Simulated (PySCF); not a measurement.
Gas-phase reaction: GaOH + H2 + 2 O = Ga(OH)3

Method: PySCF energies plus ideal-gas RRHO corrections (1 bar). † marks an energy on the PBE0/def2-TZVP geometry and frequencies. CCSD(T) freezes the core. Open shells (unrestricted): O (multiplicity 3, electronic degeneracy 9); the rest are closed-shell singlets. Spin-orbit splitting is ignored; it lowers the true energy and changes the entropy of O. Ga: all electrons, no relativistic terms. GaOH, Ga(OH)3: computed as isolated molecules; such fragments, hydroxides, amides, oligomers or adducts are transient or little studied in the gas. CCSD(T) isn't extrapolated to the basis-set limit; its ΔH°(298 K) is -996.1 kJ in def2-SVP and -1062.0 kJ in def2-TZVPP. The harmonic model lacks anharmonicity and excited electronic states, which grow with temperature; levels with a mode under 35 cm⁻¹ are left out.

ΔH° and ΔS° at 298 K: BLYP/def2-TZVP† -1033 kJ, -385 J/K; CCSD(T)/def2-SVP† -996 kJ, -385 J/K; M06-2X/def2-TZVP† -1098 kJ, -385 J/K.

**Question.** With the heat capacities included, give log10 K (1 bar) at 600, 1200, 1600, 1800, 2500 K from BLYP/def2-TZVP†, CCSD(T)/def2-SVP†, M06-2X/def2-TZVP†.

**Answer.** 
| T (K) | BLYP/def2-TZVP† | CCSD(T)/def2-SVP† | M06-2X/def2-TZVP† |
|---|---|---|---|
| 600 | 69.7 | 66.5 | 75.4 |
| 1200 | 24.7 | 23.1 | 27.5 |
| 1600 | 13.5 | 12.3 | 15.6 |
| 1800 | 9.8 | 8.7 | 11.7 |
| 2500 | 1.5 | 0.7 | 2.9 |
